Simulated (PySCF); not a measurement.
Gas-phase reaction: 2 InCl + H2 → InH + InHCl2

Computed with PySCF (xtb for GFN2) and rigid-rotor harmonic-oscillator thermochemistry at 1 bar. † marks an energy on the PBE0/def2-TZVP geometry and frequencies; other levels use their own. CCSD(T) freezes the core. All species are closed-shell singlets. B3LYP is the form with VWN-RPA correlation. In: scalar-relativistic def2 core potential, no spin-orbit coupling. InH, InHCl2: computed as isolated molecules; such fragments, hydroxides, amides, oligomers or adducts are transient or little studied in the gas. CCSD(T) isn't extrapolated to the basis-set limit; its ΔH°(298 K) is 133.9 kJ in def2-SVP and 149.7 kJ in def2-TZVPP. The harmonic model lacks anharmonicity and excited electronic states, which grow with temperature; levels with a mode under 35 cm⁻¹ are left out. Soft modes under 120 cm⁻¹ make the harmonic entropy rough for InHCl2.

ΔH° and ΔS° at 298 K: B3LYP/def2-TZVP† 182 kJ, -106 J/K; CCSD(T)/def2-SVP† 134 kJ, -106 J/K; GFN2-xTB 190 kJ, -102 J/K; HF/def2-TZVP† 139 kJ, -106 J/K.

### Question
With the heat capacities included, give log10 K (1 bar) at 800, 1000, 1600, 1800, 2500 K from B3LYP/def2-TZVP†, CCSD(T)/def2-SVP†, GFN2-xTB, HF/def2-TZVP†.

### Answer
```csv
T (K),B3LYP/def2-TZVP†,CCSD(T)/def2-SVP†,GFN2-xTB,HF/def2-TZVP†
800,-17.5,-14.3,-17.7,-14.7
1000,-15.1,-12.5,-15.2,-12.8
1600,-11.4,-9.8,-11.3,-10.0
1800,-10.7,-9.3,-10.6,-9.4
2500,-9.1,-8.1,-8.9,-8.2
```
